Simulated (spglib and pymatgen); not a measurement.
Input:

```
SmZnRh
1.0
    7.01668     0.00000     0.00000
    0.00000     4.05603     0.00000
    0.00000     0.00000     8.15538
Sm Zn Rh
4 4 4
Direct
  0.03849   0.25000   0.31409
  0.96151   0.75000   0.68591
  0.46151   0.75000   0.81409
  0.53849   0.25000   0.18591
  0.63555   0.25000   0.56247
  0.36445   0.75000   0.43753
  0.86445   0.75000   0.06247
  0.13555   0.25000   0.93753
  0.24174   0.75000   0.12151
  0.75826   0.25000   0.87849
  0.25826   0.25000   0.62151
  0.74174   0.75000   0.37849
```

Question: Find the space group, the conventional cell and the occupied Wyckoff positions.

Answer: Orthorhombic, point group mmm, Pearson symbol oP12; the primitive cell holds 12 atoms. Sites, in one of the equivalent choices of origin:

Space group Pnma (No. 62); a = 7.017 Å, b = 4.056 Å, c = 8.155 Å, α = β = γ = 90.00°

```
atom  site  symmetry       x       y       z
----  ----  --------  ------  ------  ------
Sm      4c       .m.  0.0385  0.2500  0.3141
Zn      4c       .m.  0.1356  0.2500  0.9375
Rh      4c       .m.  0.2417  0.7500  0.1215
```

Structure: Materials Project mp-13376, relaxed with DFT. (spglib and pymatgen; tolerance 0.01 Å.)
